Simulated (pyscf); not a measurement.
6 gas-phase steps of one pattern: addition across a multiple bond or ene-type step on the singlet surface, H–O broken and C–H + C–O formed. Optimised with ωB97X-D3(BJ)/def2-SVP in PySCF. Electronic energies in kJ/mol, from the separated reactants; ΔE‡ at ωB97M-D3(BJ)/def2-TZVP, beside the barrier at B3LYP-D3(BJ)/def2-TZVP on the same structures. Rows were drawn at random from the steps of this pattern with a verified saddle, stable references and no exit in the data more than 5 kcal/mol lower.

```json
[
 {"row": "1", "step": "HO–Ti(OH)(OH)–OH + H₂C=CH–CH₃ -> H₃C–CH(CH₃)–O–Ti(OH)(OH)–OH", "ΔE‡(B3LYP-D3(BJ))": "161.5", "ΔE‡": "173.0"},
 {"row": "2", "step": "HO–Ti(OH)(OH)–OH + H₂C=CH₂ → H₃C–CH₂–O–Ti(OH)(OH)–OH", "ΔE‡(B3LYP-D3(BJ))": "185.0", "ΔE‡": "197.0"},
 {"row": "3", "step": "HO–Ge(OH)(OH)–OH + H₂C=C(CH₃)–CH₃ -> H₃C–C(CH₃)(CH₃)–O–Ge(OH)(OH)–OH", "ΔE‡(B3LYP-D3(BJ))": "160.6", "ΔE‡": "?"},
 {"row": "4", "step": "HO–Al(OH)–OH + H₂C=CH–CH₃ -> H₃C–CH(CH₃)–O–Al(OH)–OH", "ΔE‡(B3LYP-D3(BJ))": "202.0", "ΔE‡": "209.6"},
 {"row": "5", "step": "HO–B(OH)–OH + H₂C=C(CH₃)–CH₃ -> H₃C–C(CH₃)(CH₃)–O–B(OH)–OH", "ΔE‡(B3LYP-D3(BJ))": "192.7", "ΔE‡": "199.3"},
 {"row": "6", "step": "HO–GaH₂ + H₂C=CH₂ → H₃C–CH₂–O–GaH₂", "ΔE‡(B3LYP-D3(BJ))": "208.8", "ΔE‡": "216.4"}
]
```

Problem. From a straight line through the complete rows, estimate the missing barrier and say how far the line can be trusted.

Solution. Over the 5 complete rows the means are +190.0 (ΔE‡(B3LYP-D3(BJ))) and 199.1 (ΔE‡); least squares gives b = 0.90 and a = 28.1 kJ/mol, with residuals of 1.5 kJ/mol (root mean square; largest 2.4, row 2). For row 3: 28.1 + 0.90 × (+160.6) = 172.6 kJ/mol, an extrapolation. The computed barrier is 170.8 kJ/mol, 1.8 under the line. The line follows the complete rows closely. Each barrier is that of the saddle found. Elements up to Kr have no core potential and no relativistic terms here.
